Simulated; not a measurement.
A run for the program: R-RI-MP2/def2-QZVPP on CH3FOPb (SMILES C[O][Pb][F]), a point of a torsion scan. Elements past Kr take the def2 small-core potentials; no spin–orbit coupling. Files ending in .json are basis or fitting sets from the Basis Set Exchange. The run froze 12 orbitals, filled d shells among them.

Input for the program:
```yaml
crystal:
  periodic: [false, false, false]
  atoms:
    - {symbol: C, position_ang: [-1.04700536, -0.12742102, 0.10148754]}
    - {symbol: O, position_ang: [0.17031579, 0.53217946, 0.08127239]}
    - {symbol: Pb, position_ang: [2.08566758, 1.13945144, -0.01656752]}
    - {symbol: F, position_ang: [3.12411649, 0.08584090, 1.51642203]}
    - {symbol: H, position_ang: [-1.33862774, -0.40694143, -0.91850147]}
    - {symbol: H, position_ang: [-1.82042972, 0.53289777, 0.51214920]}
    - {symbol: H, position_ang: [-1.00184488, -1.03313097, 0.71800704]}
basis:
  gaussian:
    orbitals: def2-QZVPP.json
    fitting: {mean_field: def2-universal-JKFIT, correlation: def2-QZVPP-RIFIT.json}
magnetization: {spin_polarized: false}
correlation: {method: mp2, electrons: outside_noble_gas}
scf: {lower_state_search: off}
```

The head of its log:

```
WARN dft: RAYON_NUM_THREADS=1 ignored (pool sized by the plan → 1); use --threads N
Functional definition: HF
these checks for a lower state are left out or cut short: stability, starts, cluster_reference, orbital_swaps, neighbouring_geometries, increment
integrals: 0.46 GiB planned
534 factors; integrals over basis functions are off by at most 1.6e0 eV
mean field: 0.74 GiB planned
mean field evaluation 1: about -11039.0975 eV, gradient 5.3e1 eV
mean field evaluation 2: about -11041.1431 eV, gradient 4.8e1 eV
mean field evaluation 4: about -11044.5684 eV, gradient 1.7e0 eV
mean field evaluation 8: about -11044.5766 eV, gradient 2.6e-6 eV
mean field -11044.57663195 eV, -405.8807049412 hartree, gradient 2.6e-6 eV, S^2 0.000000; 0 other end points of the search recorded, 0 dependent functions left out
12 core orbitals not correlated, not the lowest: weight in the atoms' cores, before any rotation towards them, 0.930 or more for the frozen orbitals, at most 0.076 for the correlated occupied ones
856 factors; their error is unknown
reference -11044.57663195 eV, -405.8807049412 hartree; 12, 12 occupied and 319, 319 virtual orbitals, 856 factors
```

**Question.** Predict the final total energy.

**Answer.** -406.6961 hartree.
